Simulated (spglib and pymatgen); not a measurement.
Film: KEuS2, R-3m, hexagonal axes (No. 166), a = b = 4.2015 Å, c = 21.7027 Å, α = β = 90.00°, γ = 120.00°.

Substrate: Al2O3, R-3c, hexagonal axes (No. 167), a = b = 4.8050 Å, c = 13.1162 Å, α = β = 90.00°, γ = 120.00°; face (110).

### Question
Find a small coincidence cell for low-index faces of KEuS2 on Al2O3 (110), and its misfit.

### Answer
Several could match; the one computed here: lattice matching after Zur and McGill, cells up to 250 Å², about 3 % in length and 1 % in angle, strain as put on the film; geometry alone, chemistry at the interface ignored.

| film face | film meshes | substrate meshes | area (Å²) | side 1 (Å) | side 2 (Å) | angle (°) | strain 1 (%) | strain 2 (%) |
|---|---|---|---|---|---|---|---|---|
| (001) | 15 | 6 | 218.3 | 7.06 | 31.07 | 84.2 | -2.9 | -2.1 |
| (100) | none | – | – | – | – | – | – | – |
| (110) | none | – | – | – | – | – | – | – |
| (012) | none | – | – | – | – | – | – | – |

Al2O3: Coordinates from mp-1143 of the Materials Project (computed, not measured).

Structure: Materials Project mp-1018137, relaxed with DFT. (spglib and pymatgen; tolerance 0.01 Å.)
